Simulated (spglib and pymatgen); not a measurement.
Rb₂SnHgTe₄ structure problem

```cif
data_Hg2Rb4Sn2Te8
_chemical_formula_sum 'Rb4 Sn2 Hg2 Te8'
_space_group_name_H-M_alt 'I-42m'
_space_group_IT_number 121
_space_group_name_Hall 'I -4 2'
_cell_length_a 8.93975
_cell_length_b 8.93975
_cell_length_c 7.50551
_cell_angle_alpha 90.000
_cell_angle_beta 90.000
_cell_angle_gamma 90.000
loop_
_atom_site_label
_atom_site_type_symbol
_atom_site_symmetry_multiplicity
_atom_site_Wyckoff_symbol
_atom_site_fract_x
_atom_site_fract_y
_atom_site_fract_z
_atom_site_occupancy
Rb1 Rb 4 c 0.00000 0.50000 0.00000 1
Sn1 Sn 2 b 0.00000 0.00000 0.50000 1
Hg1 Hg 2 a 0.00000 0.00000 0.00000 1
Te1 Te 8 i 0.33081 0.33081 0.23735 1
```

Q: List the strongest reflections for Fe Kα radiation (λ = 1.93735 Å).

A: Simulated powder pattern, Fe Kα, λ = 1.93735 Å (kinematic, ideal powder, no thermal factors, no anomalous dispersion; the 30 strongest lines at most, above 1 %, up to 2θ = 90°):

```tsv
2θ (°)	d (Å)	I/Imax (%)	hkl
17.63	6.321	41	(110)
19.40	5.748	3.2	(101)
25.03	4.470	15	(200)
31.87	3.529	88	(211)
35.69	3.161	46	(220)
39.39	2.874	100	(202)
47.24	2.417	14	(222)
50.81	2.258	26	(312)
51.37	2.235	3.2	(400)
54.35	2.121	19	(213)
54.74	2.107	14	(330)
55.42	2.083	21	(411)
57.97	1.999	22	(420)
60.59	1.920	27	(402)
62.16	1.876	11	(004)
63.64	1.837	5.1	(332)
65.16	1.799	3.5	(114)
66.60	1.764	12	(422)
67.08	1.753	3.2	(510)
72.48	1.639	9.1	(413)
73.40	1.621	7.8	(521)
73.79	1.613	12	(224)
75.61	1.580	5.0	(440)
81.10	1.490	12	(600)
83.38	1.456	3.7	(442)
86.08	1.419	7.8	(532)
87.15	1.405	5.5	(215)
87.46	1.401	7.9	(334)
88.90	1.383	4.6	(523)
89.78	1.373	5.6	(541)
```

Coordinates from mp-1080691 of the Materials Project (computed, not measured). Analysis: spglib and pymatgen, 0.01 Å.
